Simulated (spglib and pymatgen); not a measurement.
**Ba3FeRu2O9: one structure**

Ba3FeRu2O9: hexagonal, a = 5.8125 Å, b = 5.8125 Å, c = 14.1390 Å, α = 90.00°, β = 90.00°, γ = 120.00°.

Problem. Compute d for (133) and (-2 2 1) and their interplanar angle.

Solution. d(133) = 1.339 Å, d(-2 2 1) = 2.478 Å, angle between normals 71.8°; both lie in the zone [-3 -7 8].

Problem. Compute d for (010) and (-1 1 2) and their interplanar angle.

Solution. d(010) = 5.034 Å, d(-1 1 2) = 4.101 Å, angle between normals 66.0°; both lie in the zone [201].

Problem. Give the spacings of the planes (2 -1 1) and (110) and the angle between them.

Solution. d(2 -1 1) = 2.847 Å, d(110) = 2.906 Å, angle between normals 60.7°; both lie in the zone [-1 1 3].

Coordinates from mp-1214638 of the Materials Project (computed, not measured). (spglib and pymatgen; tolerance 0.01 Å.)
